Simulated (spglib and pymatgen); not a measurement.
**ZrAg₂: a form to analyse**

```yaml
crystal:
  lattice:
    - [-1.77167, 1.77167, 4.50492]
    - [1.77167, -1.77167, 4.50492]
    - [1.77167, 1.77167, -4.50492]
  atoms:
    - { symbol: Zr, position: [0.00000, 0.00000, 0.00000] }
    - { symbol: Ag, position: [0.67249, 0.67249, 0.00000] }
    - { symbol: Ag, position: [0.32751, 0.32751, 0.00000] }
```

Problem. Give the reciprocal lattice vectors (with 2π) and the volume of the Brillouin zone.

Solution. rows in 1/Å:
```
0.0000  1.7732  0.6974
1.7732  0.0000  0.6974
1.7732  1.7732  0.0000
```

Zone volume 4.386 Å⁻³.

Problem. Reduce the Γ-centred 10×10×10 Monkhorst–Pack mesh by symmetry and time reversal: how many points are left?

Solution. 102 of 1000.

The structure is the DFT-relaxed one (GGA, GGA+U or r2SCAN) of Materials Project entry mp-1008601. Worked out with spglib and pymatgen to 0.01 Å.
